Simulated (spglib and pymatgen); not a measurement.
Sm₃Co₁₁B₄: one structure

Input:

```xyz
18
Lattice="5.0592 0.0000 0.0000 -2.5296 4.3814 0.0000 0.0000 0.0000 9.6915" Properties=species:S:1:pos:R:3 pbc="T T T"
Sm     0.0000     0.0000     0.0000
Sm     0.0000     0.0000     6.3919
Sm     0.0000     0.0000     3.2996
Co     2.5296     1.4605     0.0000
Co     0.0000     2.9209     0.0000
Co     1.2648     2.1907     4.8457
Co    -1.2648     2.1907     4.8457
Co     2.5296     0.0000     4.8457
Co     1.2648     2.1907     7.7281
Co     1.2648     2.1907     1.9634
Co    -1.2648     2.1907     7.7281
Co    -1.2648     2.1907     1.9634
Co     2.5296     0.0000     7.7281
Co     2.5296     0.0000     1.9634
B      2.5296     1.4605     6.3014
B      0.0000     2.9209     3.3901
B      0.0000     2.9209     6.3014
B      2.5296     1.4605     3.3901
```

### Question
Find the space group, the conventional cell and the occupied Wyckoff positions.

### Answer
Hexagonal, point group 6/mmm, Pearson symbol hP18; the primitive cell holds 18 atoms. Sites, in one of the equivalent choices of origin:

Space group P6/mmm (No. 191); a = b = 5.059 Å, c = 9.691 Å, α = β = 90.00°, γ = 120.00°

| atom | site | symmetry | x | y | z |
|---|---|---|---|---|---|
| Sm | 1a | 6/mmm | 0.0000 | 0.0000 | 0.0000 |
| Sm | 2e | 6mm | 0.0000 | 0.0000 | 0.3405 |
| Co | 2c | -6m2 | 0.3333 | 0.6667 | 0.0000 |
| Co | 3g | mmm | 0.5000 | 0.5000 | 0.5000 |
| Co | 6i | 2mm | 0.5000 | 0.5000 | 0.2026 |
| B | 4h | 3m. | 0.3333 | 0.6667 | 0.3498 |

Coordinates from mp-1189913 of the Materials Project (computed, not measured). Worked out with spglib and pymatgen to 0.01 Å.
